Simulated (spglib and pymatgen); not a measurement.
Space group C2/m (No. 12); a = 6.9146 Å, b = 11.9011 Å, c = 7.4959 Å, α = γ = 90.00°, β = 108.15°

| atom | site | symmetry | x | y | z |
|---|---|---|---|---|---|
| Ca | 2d | 2/m | 0.0000 | 0.5000 | 0.5000 |
| Ca | 4h | 2 | 0.5000 | 0.3246 | 0.5000 |
| Ca | 4g | 2 | 0.0000 | 0.3346 | 0.0000 |
| P | 4i | m | 0.2207 | 0.0000 | 0.7579 |
| P | 8j | 1 | 0.2308 | 0.1520 | 0.2397 |
| P | 4i | m | 0.0522 | 0.0000 | 0.1630 |

Question: List all atoms of the conventional cell.

Answer: 26 atoms, in fractional coordinates:

| atom | x | y | z |
|---|---|---|---|
| Ca | 0.0000 | 0.5000 | 0.5000 |
| Ca | 0.5000 | 0.0000 | 0.5000 |
| Ca | 0.0000 | 0.1754 | 0.5000 |
| Ca | 0.0000 | 0.8246 | 0.5000 |
| Ca | 0.5000 | 0.3246 | 0.5000 |
| Ca | 0.5000 | 0.6754 | 0.5000 |
| Ca | 0.0000 | 0.3346 | 0.0000 |
| Ca | 0.0000 | 0.6654 | 0.0000 |
| Ca | 0.5000 | 0.1654 | 0.0000 |
| Ca | 0.5000 | 0.8346 | 0.0000 |
| P | 0.2207 | 0.0000 | 0.7579 |
| P | 0.2793 | 0.5000 | 0.2421 |
| P | 0.7207 | 0.5000 | 0.7579 |
| P | 0.7793 | 0.0000 | 0.2421 |
| P | 0.2308 | 0.1520 | 0.2397 |
| P | 0.2308 | 0.8480 | 0.2397 |
| P | 0.2692 | 0.3480 | 0.7603 |
| P | 0.2692 | 0.6520 | 0.7603 |
| P | 0.7308 | 0.3480 | 0.2397 |
| P | 0.7308 | 0.6520 | 0.2397 |
| P | 0.7692 | 0.1520 | 0.7603 |
| P | 0.7692 | 0.8480 | 0.7603 |
| P | 0.0522 | 0.0000 | 0.1630 |
| P | 0.4478 | 0.5000 | 0.8370 |
| P | 0.5522 | 0.5000 | 0.1630 |
| P | 0.9478 | 0.0000 | 0.8370 |

Structure: Materials Project mp-28879, relaxed with DFT. (spglib and pymatgen; tolerance 0.01 Å.)
